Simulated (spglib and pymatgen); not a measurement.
Ba2ScCuO4: a form to analyse

Data:

```
Ba2ScCuO4
1.0
    4.17696     0.00000     0.00000
    0.00000     4.17696     0.00000
    0.00000     0.00000     8.07886
Ba Sc Cu O
2 1 1 4
Direct
  0.50000   0.50000   0.76798
  0.50000   0.50000   0.23202
  0.00000   0.00000   0.00000
  0.00000   0.00000   0.50000
  0.00000   0.50000   0.00000
  0.50000   0.00000   0.00000
  0.00000   0.00000   0.72467
  0.00000   0.00000   0.27533
```

Problem. Reduce this cell to its standard setting and name the space group.

Solution. Tetragonal, point group 4/mmm, Pearson symbol tP8; the primitive cell holds 8 atoms. Sites, in one of the equivalent choices of origin:

Space group P4/mmm (No. 123); a = b = 4.177 Å, c = 8.079 Å, α = β = γ = 90.00°

```json
[
 {"atom": "Ba", "site": "2h", "symmetry": "4mm", "x": "0.5000", "y": "0.5000", "z": "0.2320"},
 {"atom": "Sc", "site": "1a", "symmetry": "4/mmm", "x": "0.0000", "y": "0.0000", "z": "0.0000"},
 {"atom": "Cu", "site": "1b", "symmetry": "4/mmm", "x": "0.0000", "y": "0.0000", "z": "0.5000"},
 {"atom": "O", "site": "2f", "symmetry": "mmm.", "x": "0.0000", "y": "0.5000", "z": "0.0000"},
 {"atom": "O", "site": "2g", "symmetry": "4mm", "x": "0.0000", "y": "0.0000", "z": "0.2753"}
]
```

Coordinates from mp-1228350 of the Materials Project (computed, not measured). Worked out with spglib and pymatgen to 0.01 Å.
